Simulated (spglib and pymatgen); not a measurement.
Total pair distribution g(r) of the ideal crystal, all pairs weighted alike, broadened by a Gaussian of σ = 0.08 Å:

```
r (Å) | g(r)
      1.6 |  0.00
      1.7 |  0.01
      1.8 | # 0.15
      1.9 | ######### 1.06
      2.0 | ################# 2.11
      2.1 | ############## 1.75
      2.2 | ######### 1.15
      2.3 | ### 0.38
      2.4 |  0.06
      2.5 | # 0.11
      2.6 | # 0.13
      2.7 | #### 0.53
      2.8 | ################# 2.02
      2.9 | ############################## 3.65
      3.0 | ############################ 3.45
      3.1 | ################### 2.29
      3.2 | ####### 0.84
      3.3 | # 0.09
      3.4 |  0.05
      3.5 | ### 0.38
      3.6 | ######## 0.95
      3.7 | ####### 0.90
      3.8 | ### 0.31
      3.9 | ## 0.26
      4.0 | ###### 0.73
      4.1 | ######### 1.05
      4.2 | ######### 1.14
      4.3 | ###### 0.74
      4.4 | ### 0.35
      4.5 | ## 0.28
      4.6 | ######## 1.03
      4.7 | ################ 1.91
      4.8 | ########## 1.25
      4.9 | ###### 0.70
      5.0 | ########### 1.36
      5.1 | ################### 2.31
      5.2 | #################### 2.45
      5.3 | ########## 1.27
      5.4 | ### 0.37
      5.5 | #### 0.43
      5.6 | ### 0.40
      5.7 | ## 0.26
      5.8 | ##### 0.64
      5.9 | ############# 1.58
      6.0 | ########### 1.33
```

Q: Pick the candidate that matches the pair distribution.
A) Ba3TmIrRuO9, P6₃mc (No. 186), a = b = 5.9264 Å, c = 14.6104 Å, α = β = 90.00°, γ = 120.00°
B) Ba3PrIrRuO9, P6₃mc (No. 186), a = b = 6.0328 Å, c = 15.0076 Å, α = β = 90.00°, γ = 120.00°
C) Ba3ZnIrRuO9, P-3m1 (No. 164), a = b = 5.8542 Å, c = 14.3476 Å, α = β = 90.00°, γ = 120.00°

A: A, Ba3TmIrRuO9, P6₃mc (No. 186), a = b = 5.9264 Å, c = 14.6104 Å, α = β = 90.00°, γ = 120.00°

Other candidates: Ba3PrIrRuO9, DFT-relaxed, Materials Project mp-1228216; Ba3ZnIrRuO9, DFT-relaxed, Materials Project mp-1228233.

Coordinates from mp-1227963 of the Materials Project (computed, not measured). (spglib and pymatgen; tolerance 0.01 Å.)
